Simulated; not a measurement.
**Functionals side by side, with their cost (level): WSeS (P1, 6 atoms in the cell)**

```
CELL_PARAMETERS angstrom
      3.24811     0.00000     0.00000
     -1.62406     2.81295     0.00000
      0.00000     0.00000    13.45876
ATOMIC_POSITIONS crystal
  W  0.31449 0.68452 0.26044
  W  0.65870 0.34309 0.74502
  Se 0.36210 0.67039 0.86826
  Se 0.66255 0.31031 0.12735
  S  0.67018 0.33099 0.36745
  S  0.33197 0.66071 0.63147
```

Program: an electronic-structure code, default PAW files; each row names its functional.

Base settings: basis.ecutwfc = 420 eV; kpoints.mp_grid.grid = 5 5 1; hamiltonian.xc = hse06; hamiltonian.pseudopotentials = {kind: paw}, with the files named one by one; scf.occupations.method = fixed.

Differences are taken from HSE06, a reference of convenience: it is no measurement, and no ranking of the functionals follows. Where a row names another cutoff or potentials, its difference holds that change too.

Core times come from one kind of shared machine and are given to one figure; runs under 30 s give none.

The starting cell comes from a database of computed structures (which also holds hypothetical and non-ambient phases and stackings), without a prior relaxation at this level. Its atoms were displaced at random from the sites of space group no. 164. Spin-orbit coupling is off. In the base run, forces exceed 1 eV/Å. The program's pressure includes its estimate of the finite-basis (Pulay) stress.

```csv
level,gap on the mesh less reference (eV),pressure less reference (GPa),largest difference in the force on any atom (eV/Å),core time / reference (rough)
"PBEsol (hamiltonian.pseudopotentials: {kind: paw}, with the files named one by one → {kind: paw} (the program's default PAW files))",-0.538,-0.43,0.371,–
PBE0,0.661,-0.01,0.046,1
HSE06,0.000,0.00,0.000,1
```

PBEsol (hamiltonian.pseudopotentials: {kind: paw}, with the files named one by one → {kind: paw} (the program's default PAW files)) ran in under 30 s, against roughly 200 s for HSE06.

Keys are those of the program.
